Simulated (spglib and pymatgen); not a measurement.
# Li$_{4}$Nd$_{3}$Ge$_{4}$: a form to analyse

Space group Immm (No. 71); a = 4.442 Å, b = 6.854 Å, c = 14.766 Å, α = β = γ = 90.00°

| atom | site | symmetry | x | y | z |
|---|---|---|---|---|---|
| Li | 8l | m.. | 0.0000 | 0.3082 | 0.3285 |
| Nd | 2a | mmm | 0.0000 | 0.0000 | 0.0000 |
| Nd | 4j | mm2 | 0.0000 | 0.5000 | 0.1308 |
| Ge | 4h | m2m | 0.0000 | 0.1853 | 0.5000 |
| Ge | 4i | mm2 | 0.0000 | 0.0000 | 0.2130 |

Task: Which lines does a powder of this crystal give with Fe Kα radiation (λ = 1.93735 Å)?

Result: Simulated powder pattern, Fe Kα, λ = 1.93735 Å (kinematic, ideal powder, no thermal factors, no anomalous dispersion; the 30 strongest lines at most, above 1 %, up to 2θ = 90°):

```json
[
 {"2θ (°)": "15.08", "d (Å)": "7.383", "I/Imax (%)": "15", "hkl": "(002)"},
 {"2θ (°)": "17.93", "d (Å)": "6.217", "I/Imax (%)": "6.9", "hkl": "(011)"},
 {"2θ (°)": "26.33", "d (Å)": "4.254", "I/Imax (%)": "24", "hkl": "(101)"},
 {"2θ (°)": "28.04", "d (Å)": "3.998", "I/Imax (%)": "18", "hkl": "(013)"},
 {"2θ (°)": "32.84", "d (Å)": "3.427", "I/Imax (%)": "33", "hkl": "(020)"},
 {"2θ (°)": "33.85", "d (Å)": "3.327", "I/Imax (%)": "4.9", "hkl": "(112)"},
 {"2θ (°)": "34.17", "d (Å)": "3.298", "I/Imax (%)": "27", "hkl": "(103)"},
 {"2θ (°)": "41.85", "d (Å)": "2.712", "I/Imax (%)": "25", "hkl": "(015)"},
 {"2θ (°)": "42.57", "d (Å)": "2.669", "I/Imax (%)": "73", "hkl": "(121)"},
 {"2θ (°)": "43.35", "d (Å)": "2.623", "I/Imax (%)": "100", "hkl": "(114)"},
 {"2θ (°)": "46.36", "d (Å)": "2.461", "I/Imax (%)": "7.6", "hkl": "(006)"},
 {"2θ (°)": "51.72", "d (Å)": "2.221", "I/Imax (%)": "26", "hkl": "(200)"},
 {"2θ (°)": "55.73", "d (Å)": "2.072", "I/Imax (%)": "13", "hkl": "(033)"},
 {"2θ (°)": "57.43", "d (Å)": "2.016", "I/Imax (%)": "6.5", "hkl": "(017)"},
 {"2θ (°)": "58.00", "d (Å)": "1.998", "I/Imax (%)": "7.0", "hkl": "(125)"},
 {"2θ (°)": "59.86", "d (Å)": "1.941", "I/Imax (%)": "4.9", "hkl": "(213)"},
 {"2θ (°)": "62.63", "d (Å)": "1.864", "I/Imax (%)": "11", "hkl": "(220)"},
 {"2θ (°)": "63.31", "d (Å)": "1.846", "I/Imax (%)": "6.6", "hkl": "(008)"},
 {"2θ (°)": "64.83", "d (Å)": "1.807", "I/Imax (%)": "17", "hkl": "(035)+(222)"},
 {"2θ (°)": "65.94", "d (Å)": "1.780", "I/Imax (%)": "12", "hkl": "(134)"},
 {"2θ (°)": "68.63", "d (Å)": "1.718", "I/Imax (%)": "12", "hkl": "(215)"},
 {"2θ (°)": "68.84", "d (Å)": "1.714", "I/Imax (%)": "6.6", "hkl": "(040)"},
 {"2θ (°)": "71.14", "d (Å)": "1.665", "I/Imax (%)": "8.8", "hkl": "(127)"},
 {"2θ (°)": "75.10", "d (Å)": "1.589", "I/Imax (%)": "9.1", "hkl": "(141)"},
 {"2θ (°)": "79.48", "d (Å)": "1.515", "I/Imax (%)": "10", "hkl": "(233)"},
 {"2θ (°)": "80.92", "d (Å)": "1.493", "I/Imax (%)": "5.1", "hkl": "(217)"},
 {"2θ (°)": "86.06", "d (Å)": "1.419", "I/Imax (%)": "6.0", "hkl": "(208)"},
 {"2θ (°)": "87.26", "d (Å)": "1.404", "I/Imax (%)": "11", "hkl": "(129)"},
 {"2θ (°)": "87.43", "d (Å)": "1.402", "I/Imax (%)": "15", "hkl": "(235)"},
 {"2θ (°)": "89.76", "d (Å)": "1.373", "I/Imax (%)": "7.2", "hkl": "(1 1 10)"}
]
```

Coordinates from mp-1102842 of the Materials Project (computed, not measured). (spglib and pymatgen; tolerance 0.01 Å.)
